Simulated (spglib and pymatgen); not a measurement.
Space group Cm (No. 8); a = 10.404 Å, b = 6.013 Å, c = 7.496 Å, α = γ = 90.00°, β = 117.61°

```
atom  site  symmetry       x       y       z
----  ----  --------  ------  ------  ------
Cs      2a         m  0.2800  0.5000  0.3353
Cs      2a         m  0.2215  0.0000  0.6643
Ca      2a         m  0.0018  0.0000  0.9998
P       2a         m  0.4239  0.0000  0.2561
P       2a         m  0.0848  0.5000  0.7435
O       4b         1  0.4698  0.2133  0.1894
O       4b         1  0.0266  0.2856  0.7910
O       2a         m  0.2648  0.0000  0.2154
O       2a         m  0.2496  0.5000  0.8224
O       2a         m  0.0253  0.5000  0.4999
```

Task: Do the factor-group analysis of the Γ-point phonons.

Result: Point group m, 12 atoms in the primitive cell, 36 modes. Γ = 22A' + 14A''. Acoustic: 2A' + A''. IR active: 20A' + 13A''. Raman active: 20A' + 13A''. Silent: none. (Labels as in phonopy's character tables, standard setting.)

Task: Which tensor components does the point group allow?

Result: 
| Item | Value |
|---|---|
| Point group | m |
| Centre of inversion | no |
| Chiral (Sohncke) group | no |
| Spontaneous polarisation | allowed, components x, z |
| Dielectric tensor | 4 independent; non-zero ε11, ε22, ε33, ε13 |
| Piezoelectric tensor | 10 independent; non-zero d11, d12, d13, d15, d24, d26, d31, d32, d33, d35 |
| Elastic tensor | 13 independent; non-zero C11, C12, C13, C15, C22, C23, C25, C33, C35, C44, C46, C55, C66 |

(Cartesian frame: b along y, a along x; Voigt indices.)

Coordinates from mp-1226202 of the Materials Project (computed, not measured). Analysis: spglib and pymatgen, 0.01 Å.
